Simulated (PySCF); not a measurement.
Gas-phase reaction: 4 SnCl₃ + SnF₄ ⇌ 3 SnCl₄ + 2 SnF₂

Computed with PySCF and rigid-rotor harmonic-oscillator thermochemistry at 1 bar. † marks an energy on the PBE0/def2-TZVP geometry and frequencies; other levels use their own. MP2 freezes the core. Open shells (unrestricted): SnCl₃ (multiplicity 2); the rest are closed-shell singlets. Sn: scalar-relativistic def2 core potential, no spin-orbit coupling. SnCl₃: computed as isolated molecules; such fragments, hydroxides, amides, oligomers or adducts are transient or little studied in the gas. MP2 isn't extrapolated to the basis-set limit; its ΔH°(298 K) is -383.0 kJ in def2-SVP and -436.2 kJ in def2-TZVPP. The harmonic model lacks anharmonicity and excited electronic states, which grow with temperature; levels with a mode under 35 cm⁻¹ are left out. Soft modes under 120 cm⁻¹ make the harmonic entropy rough for SnCl₃, SnCl₄.

```tsv
level	ΔE electronic, kJ	ΔH°(298 K), kJ	ΔS°(298 K), J/K	ΔG°(1000 K), kJ
BLYP/def2-TZVP†	-330	-330	-62	-268
MP2/def2-SVP†	-383	-383	-62	-321
PBE/def2-SVP	-317	-316	-70	-246
PBE0/def2-QZVP†	-348	-349	-62	-287
PBE0/def2-SVP†	-342	-342	-62	-280
ωB97X-V/def2-TZVP†	-404	-405	-62	-343
```
ΔH° is lowest at ωB97X-V/def2-TZVP† and highest at PBE/def2-SVP. No reference value is set beside these.
